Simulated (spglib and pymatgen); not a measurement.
Total pair distribution g(r) of the ideal crystal, all pairs weighted alike, broadened by a Gaussian of σ = 0.08 Å:

| r (Å) | g(r) |
|---|---|
| 2.3 | 0.00 |
| 2.4 | 0.16 |
| 2.5 | 2.17 |
| 2.6 | 6.26 |
| 2.7 | 3.80 |
| 2.8 | 0.56 |
| 2.9 | 1.10 |
| 3.0 | 3.45 |
| 3.1 | 2.31 |
| 3.2 | 0.32 |
| 3.3 | 0.01 |
| 3.4 | 0.00 |
| 3.5 | 0.00 |
| 3.6 | 0.00 |
| 3.7 | 0.00 |
| 3.8 | 0.00 |
| 3.9 | 0.00 |
| 4.0 | 0.01 |
| 4.1 | 0.29 |
| 4.2 | 2.19 |
| 4.3 | 3.50 |
| 4.4 | 1.17 |
| 4.5 | 0.08 |
| 4.6 | 0.00 |
| 4.7 | 0.00 |
| 4.8 | 0.12 |
| 4.9 | 1.72 |
| 5.0 | 5.11 |
| 5.1 | 3.49 |
| 5.2 | 1.80 |
| 5.3 | 1.26 |
| 5.4 | 0.23 |
| 5.5 | 0.01 |
| 5.6 | 0.00 |
| 5.7 | 0.00 |
| 5.8 | 0.01 |
| 5.9 | 0.14 |
| 6.0 | 0.71 |

Task: Pick the candidate that matches the pair distribution.
(A) IrO2, P4₂/mnm (No. 136), a = b = 4.5053 Å, c = 3.1767 Å, α = β = γ = 90.00°
(B) P3Ir, Im-3 (No. 204), a = b = c = 8.0437 Å, α = β = γ = 90.00°
(C) As2Ir, P2₁/c (No. 14), a = 6.0937 Å, b = 6.0981 Å, c = 6.1940 Å, α = γ = 90.00°, β = 112.83°
(D) GaIr, Pm-3m (No. 221), a = b = c = 3.0285 Å, α = β = γ = 90.00°

Result: D, GaIr, Pm-3m (No. 221), a = b = c = 3.0285 Å, α = β = γ = 90.00°

Other candidates: P3Ir, DFT-relaxed, Materials Project mp-13853; As2Ir, DFT-relaxed, Materials Project mp-15649; IrO2, DFT-relaxed, Materials Project mp-2723.

Structure: Materials Project mp-11388, relaxed with DFT. (spglib and pymatgen; tolerance 0.01 Å.)
